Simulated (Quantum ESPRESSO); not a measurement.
**Band energies of CaGaGeH**

```
CELL_PARAMETERS angstrom
      4.10535     0.00000     0.00000
     -2.05268     3.55534     0.00000
      0.00000     0.00000     4.63886
ATOMIC_POSITIONS crystal
  H  0.00000 0.00000 0.93691
  Ca 0.33333 0.66667 0.99699
  Ga 0.00000 0.00000 0.56238
  Ge 0.66667 0.33333 0.42253
```

norm-conserving PBE (stringent potentials; Quantum ESPRESSO, 124 Ry, without SOC); path ΓMKΓALHA,LM,KH; energies in eV from the valence-band maximum.

| k (1/Å) | point | band 23 | band 24 | band 25 | band 26 | band 27 | band 28 | band 29 | band 30 |
|---|---|---|---|---|---|---|---|---|---|
| 0.00 | Γ | -11.21 | -4.99 | -2.28 | -0.85 | -0.85 | 0.92 | 3.12 | 3.12 |
| 0.33 |  | -10.81 | -5.36 | -2.54 | -1.92 | -1.29 | 1.31 | 2.78 | 2.89 |
| 0.77 |  | -9.28 | -7.42 | -3.46 | -1.99 | -1.17 | 0.44 | 1.64 | 2.49 |
| 0.88 | M | -9.06 | -7.69 | -3.48 | -2.03 | -1.09 | 0.38 | 1.57 | 2.48 |
| 1.14 |  | -8.85 | -7.69 | -3.82 | -2.79 | -1.03 | 0.79 | 1.96 | 2.79 |
| 1.39 | K | -8.41 | -7.95 | -4.39 | -2.93 | -0.93 | 0.52 | 2.30 | 3.21 |
| 1.60 |  | -9.03 | -7.37 | -4.01 | -2.92 | -1.08 | 0.82 | 2.07 | 3.25 |
| 1.90 |  | -10.28 | -5.99 | -2.96 | -2.38 | -1.64 | 1.91 | 2.07 | 2.42 |
| 2.31 |  | -11.17 | -5.02 | -2.27 | -1.14 | -0.90 | 1.22 | 2.73 | 3.05 |
| 2.41 | Γ | -11.21 | -4.99 | -2.28 | -0.85 | -0.85 | 0.92 | 3.12 | 3.12 |
| 2.75 |  | -10.93 | -6.21 | -1.15 | -0.57 | -0.57 | 1.27 | 2.01 | 2.01 |
| 3.09 | A | -10.58 | -7.15 | -0.15 | -0.15 | 0.00 | 0.92 | 1.42 | 1.42 |
| 3.48 |  | -10.12 | -6.76 | -3.43 | -1.38 | -1.27 | 1.36 | 2.46 | 2.63 |
| 3.78 |  | -9.27 | -6.67 | -5.08 | -2.17 | -2.10 | 1.24 | 2.87 | 3.49 |
| 3.98 | L | -8.89 | -7.01 | -5.20 | -2.37 | -2.25 | 1.21 | 2.78 | 3.79 |
| 4.18 |  | -8.76 | -7.08 | -5.14 | -2.92 | -2.25 | 2.11 | 2.45 | 3.76 |
| 4.49 | H | -8.32 | -7.42 | -5.02 | -3.74 | -2.10 | 1.73 | 3.42 | 3.77 |
| 4.86 |  | -9.36 | -6.59 | -4.82 | -2.89 | -1.90 | 2.34 | 2.76 | 3.30 |
| 5.23 |  | -10.34 | -6.94 | -2.39 | -1.18 | -0.69 | 1.47 | 2.30 | 2.48 |
| 5.51 | A | -10.58 | -7.15 | -0.15 | -0.15 | 0.00 | 0.92 | 1.42 | 1.42 |
| 5.51 | L | -8.89 | -7.01 | -5.20 | -2.37 | -2.25 | 1.21 | 2.78 | 3.79 |
| 5.84 |  | -8.98 | -7.41 | -4.37 | -2.14 | -1.74 | 0.55 | 2.37 | 3.19 |
| 6.18 | M | -9.06 | -7.69 | -3.48 | -2.03 | -1.09 | 0.38 | 1.57 | 2.48 |
| 6.18 | K | -8.41 | -7.95 | -4.39 | -2.93 | -0.93 | 0.52 | 2.30 | 3.21 |
| 6.47 |  | -8.38 | -7.78 | -4.16 | -3.88 | -1.48 | 1.88 | 2.99 | 3.10 |
| 6.86 | H | -8.32 | -7.42 | -5.02 | -3.74 | -2.10 | 1.73 | 3.42 | 3.77 |

The PBE gap is indirect, 0.38 eV, from A to M; the smallest direct gap is 0.92 eV.

Spin-orbit splittings are left out.

Geometry relaxed with PBEsol.
